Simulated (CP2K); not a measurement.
Band structure of Hf₂Al₃Au (P1, 6 atoms in the cell).

```yaml
crystal:
  lattice:
    - [5.23007, 0.00000, 0.00000]
    - [2.55048, 4.56604, 0.00000]
    - [2.55048, 1.49676, 4.31375]
  atoms:
    - { symbol: Hf, position: [0.36168, 0.37738, 0.38965] }
    - { symbol: Hf, position: [0.62696, 0.60309, 0.61763] }
    - { symbol: Al, position: [0.50284, 0.00654, 0.00027] }
    - { symbol: Al, position: [0.01356, 0.50466, 0.99088] }
    - { symbol: Al, position: [0.99468, 0.01992, 0.48797] }
    - { symbol: Au, position: [0.00030, 0.98841, 0.01359] }
```

Level of theory: LDA (Pade form), GPW, DZVP-MOLOPT-SR-GTH basis, GTH-PADE potentials (GTH_POTENTIALS) (CP2K).

Settings: CUTOFF = 500 Ry; REL_CUTOFF = 40 Ry; SMEAR/METHOD = FERMI_DIRAC; ELECTRONIC_TEMPERATURE = 1160.45 K; KPOINTS/SCHEME = MONKHORST-PACK 4 4 4; GAMMA_CENTERED = T; XC_FUNCTIONAL = PADE; Hf/BASIS_SET = DZVP-MOLOPT-SR-GTH-q12; Hf/POTENTIAL = GTH-PADE-q12; Al/BASIS_SET = DZVP-MOLOPT-SR-GTH-q3; Al/POTENTIAL = GTH-PADE-q3; Au/BASIS_SET = DZVP-MOLOPT-SR-GTH-q11; Au/POTENTIAL = GTH-PADE-q11; METHOD = GPW.

The starting cell comes from a database of computed structures (which also holds hypothetical and non-ambient phases and stackings), without a prior relaxation at this level. Its atoms were displaced at random from the sites of space group no. 166. Spin-orbit coupling is off. Values carry the incompleteness of an atom-centred basis.

Levels in eV from the Fermi level, bands 19 to 24:
```tsv
point	19	20	21	22	23	24
Γ	-2.20	-1.95	-1.91	-1.36	-1.24	1.40
L	-1.88	-1.41	-0.72	-0.33	-0.20	1.86
Z	-1.66	-1.48	-1.36	0.08	0.13	2.19
F	-2.72	-0.31	0.19	0.28	0.64	0.84
P1	-1.12	-0.63	-0.23	-0.02	0.61	1.30
P	-1.07	-0.78	-0.19	-0.01	0.62	1.19
```

Bands cross the Fermi level along this path, so the cell is metallic at this level.

Higher empty bands are left out: an atom-centred basis made for the valence describes them poorly.
